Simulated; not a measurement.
Subject: the formation energy of the neutral V_N in HfN (rock salt, Fm-3m). Reaction: 8 HfN (rock salt) → cell A + 1/2 N2 (gas).

Cell A: a supercell of 16 sites of HfN (rock salt, Fm-3m) with one empty N site amid 6 Hf; partly filled levels (a metallic host or states in the gap) with PBE; an odd number of electrons; spin state with PBE: no moments, k-point mesh 6×6×6.
```
CELL_PARAMETERS angstrom
      6.43185     0.00000     0.00000
      3.21593     5.57015     0.00000
      3.21593     1.85672     5.25159
ATOMIC_POSITIONS crystal
  Hf 0.00000 0.00000 0.00000
  Hf 0.99725 0.99724 0.50276
  N  0.25000 0.25000 0.75000
  Hf 0.99725 0.50276 0.99724
  N  0.25000 0.75000 0.25000
  Hf 0.99724 0.50276 0.50276
  N  0.25000 0.75000 0.75000
  Hf 0.50276 0.99724 0.99724
  N  0.75000 0.25000 0.25000
  Hf 0.50276 0.99724 0.50276
  N  0.75000 0.25000 0.75000
  Hf 0.50276 0.50276 0.99724
  N  0.75000 0.75000 0.25000
  Hf 0.49999 0.50000 0.50000
  N  0.75001 0.75000 0.75000
```

Reference: HfN (rock salt, Fm-3m), 16 atoms in the cell, a perfect crystal on lattice vectors that match the other cells'; metallic (partly filled levels) with PBE, k-point mesh 6×6×6 on the run's own vectors.

Reference: an isolated N2 molecule (singlet) in a box of 11 × 11 × 13 Å.

All numbers come from an electronic-structure code, plane waves with PAW, the program's default PAW set, cutoff 420 eV, 500 eV for r2SCAN. The structures are at rest with PBE, within the held lattices; other levels are single points on them. Neutral cells; Fermi-Dirac smearing of at most 0.05 eV in the solids, energies taken to zero width. The lattices are those relaxed with PBE, so at other levels the solids can be strained, which adds to the spread. A dispersion term (D3(BJ), or D4 for r2SCAN) was computed beside these levels and is taken off wherever the name lacks it. No zero-point or thermal terms. Cells are local rest points, mostly with their start's symmetry. Spin-orbit coupling is left out. No correction for cell size. The cell is small for its defects, so this is an ordered compound on the host's lattice rather than an isolated defect. The value holds for the reservoirs listed; other chemical potentials shift it. Cell A has symmetry Fm-3m and got no random move, so less symmetric positions, which may lie lower, weren't tried.

Task: Predict the value from r2SCAN.

Result: 3.53 eV, for 8 HfN (rock salt) → cell A + 1/2 N2 (gas).

Task: List the value at the remaining levels and say how far they part.

Result: 
```
Level  value (eV)  less r2SCAN
-----  ----------  -----------
PBE          3.05        -0.48
```

The levels span 0.48 eV, from PBE (3.05) to r2SCAN (3.53).
